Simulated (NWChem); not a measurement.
```tsv
	SMILES	formula	geometry optimised at
A	F[Te][SeH]	HTeSeF	PBE0/def2-SVP
B	[SeH][Te]Br	HTeSeBr	PBE0/def2-SVP
C	[SeH][Te]I	HTeSeI	PBE0/def2-SVP
D	[GaH2][N]=C=O	CH2GaNO	PBE0/def2-SVP
```

Task: Rank by vertical ionisation energy (ΔSCF), lowest first, as NWChem gives it at PBE/def2-SVP; def2 core potentials past Kr. Flexible species stand in one conformer each, which need not be the lowest.

Result: C (8.09 eV), B (8.29 eV), A (8.52 eV), D (9.88 eV)
